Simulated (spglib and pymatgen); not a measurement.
Total pair distribution g(r) of the ideal crystal, all pairs weighted alike, broadened by a Gaussian of σ = 0.08 Å:

(r (Å), g(r)): (1.6, 0.00); (1.7, 0.01); (1.8, 0.19); (1.9, 1.33); (2.0, 1.94); (2.1, 0.60); (2.2, 0.04); (2.3, 0.00); (2.4, 0.00); (2.5, 0.05); (2.6, 0.66); (2.7, 2.17); (2.8, 2.73); (2.9, 4.66); (3.0, 4.12); (3.1, 0.99); (3.2, 0.06); (3.3, 0.00); (3.4, 0.01); (3.5, 0.11); (3.6, 0.51); (3.7, 0.59); (3.8, 0.71); (3.9, 1.06); (4.0, 1.00); (4.1, 0.89); (4.2, 0.67); (4.3, 0.34); (4.4, 0.26); (4.5, 0.70); (4.6, 1.57); (4.7, 0.96); (4.8, 0.37); (4.9, 1.20); (5.0, 2.57); (5.1, 2.98); (5.2, 1.51); (5.3, 0.57); (5.4, 0.96); (5.5, 0.82); (5.6, 0.65); (5.7, 1.17); (5.8, 1.36); (5.9, 1.16); (6.0, 0.33)

Problem. To which candidate does the pair distribution belong?
A) K2SnS3, P-1 (No. 2), a = 6.7720 Å, b = 7.4852 Å, c = 8.2602 Å, α = 75.60°, β = 73.06°, γ = 66.94°
B) K2SnF6, P-3m1 (No. 164), a = b = 5.8564 Å, c = 4.5821 Å, α = β = 90.00°, γ = 120.00°
C) MgSnF6, R-3, hexagonal axes (No. 148), a = b = 5.1563 Å, c = 13.8121 Å, α = β = 90.00°, γ = 120.00°
D) K2Sn2O3, I2₁3 (No. 199), a = b = c = 8.3569 Å, α = β = γ = 90.00°

Solution. B, K2SnF6, P-3m1 (No. 164), a = b = 5.8564 Å, c = 4.5821 Å, α = β = 90.00°, γ = 120.00°

Other candidates: K2Sn2O3, DFT-relaxed, Materials Project mp-8624; K2SnS3, DFT-relaxed, Materials Project mp-1120733; MgSnF6, DFT-relaxed, Materials Project mp-1397451.

Coordinates from mp-1205971 of the Materials Project (computed, not measured). (spglib and pymatgen; tolerance 0.01 Å.)
